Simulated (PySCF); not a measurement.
Gas-phase reaction: AlClF2 + 4 H + 3 AlCl3 = 4 AlHCl2 + 2 ClF

Method: PySCF energies plus ideal-gas RRHO corrections (1 bar). † marks an energy on the PBE0/def2-TZVP geometry and frequencies; other levels use their own. MP2 freezes the core. Open shells (unrestricted): H (multiplicity 2); the rest are closed-shell singlets. AlHCl2: computed as isolated molecules; such fragments, hydroxides, amides, oligomers or adducts are transient or little studied in the gas. MP2 isn't extrapolated to the basis-set limit; its ΔH°(298 K) is 487.2 kJ in def2-SVP and 451.9 kJ in def2-TZVPP. The harmonic model lacks anharmonicity and excited electronic states, which grow with temperature; levels with a mode under 35 cm⁻¹ are left out.

ΔH° and ΔS° at 298 K: BLYP/def2-TZVP† 257 kJ, -108 J/K; M06-2X/def2-TZVP† 366 kJ, -108 J/K; MP2/def2-TZVPP† 452 kJ, -108 J/K; PBE0/def2-TZVP 346 kJ, -108 J/K; ωB97X-V/def2-TZVP† 326 kJ, -108 J/K.

Problem. With the heat capacities included, give log10 K (1 bar) at 500, 800, 1000, 1200, 2500 K from BLYP/def2-TZVP†, M06-2X/def2-TZVP†, MP2/def2-TZVPP†, PBE0/def2-TZVP, ωB97X-V/def2-TZVP†.

Solution. 
```json
[
 {"T (K)": "500", "BLYP/def2-TZVP†": "-32.8", "M06-2X/def2-TZVP†": "-44.2", "MP2/def2-TZVPP†": "-53.2", "PBE0/def2-TZVP": "-42.1", "ωB97X-V/def2-TZVP†": "-40.0"},
 {"T (K)": "800", "BLYP/def2-TZVP†": "-23.3", "M06-2X/def2-TZVP†": "-30.5", "MP2/def2-TZVPP†": "-36.1", "PBE0/def2-TZVP": "-29.2", "ωB97X-V/def2-TZVP†": "-27.9"},
 {"T (K)": "1000", "BLYP/def2-TZVP†": "-20.3", "M06-2X/def2-TZVP†": "-26.0", "MP2/def2-TZVPP†": "-30.5", "PBE0/def2-TZVP": "-25.0", "ωB97X-V/def2-TZVP†": "-23.9"},
 {"T (K)": "1200", "BLYP/def2-TZVP†": "-18.3", "M06-2X/def2-TZVP†": "-23.1", "MP2/def2-TZVPP†": "-26.8", "PBE0/def2-TZVP": "-22.2", "ωB97X-V/def2-TZVP†": "-21.3"},
 {"T (K)": "2500", "BLYP/def2-TZVP†": "-13.4", "M06-2X/def2-TZVP†": "-15.7", "MP2/def2-TZVPP†": "-17.5", "PBE0/def2-TZVP": "-15.3", "ωB97X-V/def2-TZVP†": "-14.9"}
]
```
